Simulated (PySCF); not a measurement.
Isomers of H6O2Si3. All species are isolated molecules in the gas phase. One relaxed conformer stands for each flexible species; it need not be the lowest. Strings in code marks are SMILES.

The four lowest singlet excitations (Tamm–Dancoff). These are PBE-D3(BJ)/def2-TZVP // B3LYP-D3(BJ)/def2-TZVP in PySCF values and carry that method's errors. Excitations are Tamm–Dancoff values on a coarser integration grid. The basis has no diffuse functions, so Rydberg states are missing or too high.

```
state  energy (eV)  wavelength (nm)  oscillator strength
-----  -----------  ---------------  -------------------
S1            4.40              282                0.097
S2            4.65              267                0.113
S3            4.88              254                0.004
S4            5.21              238                0.150
```

Task: Which member gives these states?
A. `O[SiH2][Si@@H]1O[SiH2]1` (H–O–Si–Si torsion 178°, O–Si–Si–Si torsion -139°)
B. `O[SiH](O)[SiH]=[SiH2]`
C. `O=[Si](O)[SiH2][SiH3]` (Si–Si–O–H torsion -178°, O–Si–Si–Si torsion -108°)
D. `O[Si@@H]1O[SiH2][SiH2]1` (H–O–Si–Si torsion 179°)

Result: A, `O[SiH2][Si@@H]1O[SiH2]1` (H–O–Si–Si torsion 178°, O–Si–Si–Si torsion -139°)
